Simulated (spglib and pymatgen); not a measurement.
Space group Cmmm (No. 65); a = 4.235 Å, b = 17.526 Å, c = 4.243 Å, α = β = γ = 90.00°

```
atom  site  symmetry       x       y       z
----  ----  --------  ------  ------  ------
La      4i       m2m  0.0000  0.1414  0.0000
Ga      2b       mmm  0.0000  0.5000  0.0000
Ga      2d       mmm  0.5000  0.5000  0.5000
Ga      4j       m2m  0.5000  0.2096  0.5000
Ni      4j       m2m  0.5000  0.0708  0.5000
```

Task: How many optical modes are there at Γ, of which symmetry, and which show in IR and Raman spectra?

Result: Point group mmm, 8 atoms in the primitive cell, 24 modes. Γ = 3Ag + 3B1g + 3B3g + 5B1u + 5B2u + 5B3u. Acoustic: B1u + B2u + B3u. IR active: 4B1u + 4B2u + 4B3u. Raman active: 3Ag + 3B1g + 3B3g. Silent: none. (Labels as in phonopy's character tables, standard setting.)

The structure is the DFT-relaxed one (GGA, GGA+U or r2SCAN) of Materials Project entry mp-1079217. Worked out with spglib and pymatgen to 0.01 Å.
